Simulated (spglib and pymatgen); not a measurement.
Simulated powder pattern, Fe Kα, λ = 1.93735 Å (kinematic, ideal powder, no thermal factors, no anomalous dispersion; the 14 strongest lines at most, above 1 %, up to 2θ = 90°):

```
2θ (°)  I/Imax (%)
------  ----------
29.62           36
30.25           49
31.48           55
31.77           82
31.91           26
33.36           50
37.69           89
38.72          100
41.58           51
42.73           44
42.85           23
44.22           22
55.74           24
60.79           23
```

Which structure gives this pattern?
A. Rb3NbS4, Pnma (No. 62), a = 9.6532 Å, b = 11.1339 Å, c = 9.7780 Å, α = β = γ = 90.00°
B. Zr2FeS4, Cm (No. 8), a = 13.4578 Å, b = 3.6972 Å, c = 6.3342 Å, α = γ = 90.00°, β = 117.93°
C. Rb3(FeS2)2, Pnma (No. 62), a = 7.4250 Å, b = 11.2145 Å, c = 12.0786 Å, α = β = γ = 90.00°
D. Ta9(FeS3)2, P-62m (No. 189), a = b = 10.3832 Å, c = 6.5705 Å, α = β = 90.00°, γ = 120.00°

C, Rb3(FeS2)2, Pnma (No. 62), a = 7.4250 Å, b = 11.2145 Å, c = 12.0786 Å, α = β = γ = 90.00°

Other candidates: Ta9(FeS3)2, DFT-relaxed, Materials Project mp-3652; Zr2FeS4, DFT-relaxed, Materials Project mp-1215638; Rb3NbS4, DFT-relaxed, Materials Project mp-3719.

Coordinates from mp-541448 of the Materials Project (computed, not measured). By spglib and pymatgen, symprec 0.01 Å.
